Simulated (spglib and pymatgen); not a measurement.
## Sr$_{11}$(MgSi$_{5}$)$_{2}$ in C2/m

Space group C2/m (No. 12); a = 19.7382 Å, b = 4.7611 Å, c = 14.9026 Å, α = γ = 90.00°, β = 112.19°

```json
[
 {"atom": "Sr", "site": "4i", "symmetry": "m", "x": "0.2064", "y": "0.0000", "z": "0.3782"},
 {"atom": "Sr", "site": "4i", "symmetry": "m", "x": "0.0171", "y": "0.0000", "z": "0.8038"},
 {"atom": "Sr", "site": "4i", "symmetry": "m", "x": "0.3562", "y": "0.0000", "z": "0.2827"},
 {"atom": "Sr", "site": "4i", "symmetry": "m", "x": "0.4286", "y": "0.0000", "z": "0.5585"},
 {"atom": "Sr", "site": "4i", "symmetry": "m", "x": "0.1574", "y": "0.0000", "z": "0.1043"},
 {"atom": "Sr", "site": "2b", "symmetry": "2/m", "x": "0.0000", "y": "0.5000", "z": "0.0000"},
 {"atom": "Mg", "site": "4i", "symmetry": "m", "x": "0.2805", "y": "0.5000", "z": "0.0827"},
 {"atom": "Si", "site": "4i", "symmetry": "m", "x": "0.1691", "y": "0.0000", "z": "0.5793"},
 {"atom": "Si", "site": "4i", "symmetry": "m", "x": "0.1114", "y": "0.5000", "z": "0.2365"},
 {"atom": "Si", "site": "4i", "symmetry": "m", "x": "0.2401", "y": "0.5000", "z": "0.2533"},
 {"atom": "Si", "site": "4i", "symmetry": "m", "x": "0.0456", "y": "0.0000", "z": "0.5840"},
 {"atom": "Si", "site": "4i", "symmetry": "m", "x": "0.3574", "y": "0.0000", "z": "0.0698"}
]
```

Question: Describe the stacking of atomic layers parallel to (010) and the surface mesh of an ideal cut.

Answer: Surface mesh 14.903 Å × 19.734 Å, angle 112.2°, area 272.36 Å². The stacking repeats (up to a lateral shift) every 2.381 Å. Layers (atoms within 0.1 Å grouped), per mesh:

| layer | height (Å) | atoms | gap to next (Å) |
|---|---|---|---|
| 1 | 0.00 | Mg2 Si10 Sr11 | 2.38 |

Coordinates from mp-573908 of the Materials Project (computed, not measured). (spglib and pymatgen; tolerance 0.01 Å.)
